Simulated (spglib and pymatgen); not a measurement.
Space group P4/nmm, origin choice 1 (No. 129); a = 7.1445 Å, b = 7.1445 Å, c = 5.1744 Å, α = 90.00°, β = 90.00°, γ = 90.00°

```
atom  site  symmetry       x       y       z
----  ----  --------  ------  ------  ------
Ce      2c       4mm  0.0000  0.5000  0.2171
Ce      2a      -4m2  0.0000  0.0000  0.0000
Zn      8j       ..m  0.3165  0.1835  0.2949
Ru      2b      -4m2  0.5000  0.5000  0.5000
```

### Question
Describe the stacking of atomic layers parallel to (110) and the surface mesh of an ideal cut.

### Answer
Surface mesh 5.174 Å × 10.104 Å, angle 90.0°, area 52.28 Å². The stacking repeats (up to a lateral shift) every 5.052 Å. Layers (atoms within 0.1 Å grouped), per mesh:

```tsv
layer	height (Å)	atoms	gap to next (Å)
1	0.00	Zn2	0.67
2	0.67	Ce2 Ru2	0.67
3	1.34	Zn2	1.85
4	3.20	Zn4 Ce2	1.85
```

The structure is the DFT-relaxed one (GGA, GGA+U or r2SCAN) of Materials Project entry mp-606377. Analysis: spglib and pymatgen, 0.01 Å.
